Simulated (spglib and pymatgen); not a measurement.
## ScPt in Pm-3m

Space group Pm-3m (No. 221); a = b = c = 3.289 Å, α = β = γ = 90.00°

```json
[
 {"atom": "Sc", "site": "1b", "symmetry": "m-3m", "x": "0.5000", "y": "0.5000", "z": "0.5000"},
 {"atom": "Pt", "site": "1a", "symmetry": "m-3m", "x": "0.0000", "y": "0.0000", "z": "0.0000"}
]
```

In a 2×2×2 supercell of the conventional cell, repeated periodically, the Sc atom at (0.5000, 0.5000, 0.5000) of the first cell is removed; no atom relaxes.

Q: Give the symmetry of the changed crystal and its independent sites.

A: Cubic, point group m-3m (order 48, from 48), Pearson symbol cP15. Sites in one of the equivalent settings:

Space group Pm-3m (No. 221); a = b = c = 6.579 Å, α = β = γ = 90.00°

```csv
atom,site,symmetry,x,y,z
Sc,3d,4/mm.m,0.0000,0.0000,0.5000
Sc,3c,4/mm.m,0.0000,0.5000,0.5000
Sc,1b,m-3m,0.5000,0.5000,0.5000
Pt,8g,.3m,0.2500,0.2500,0.2500
```

Structure: Materials Project mp-892, relaxed with DFT. By spglib and pymatgen, symprec 0.01 Å.
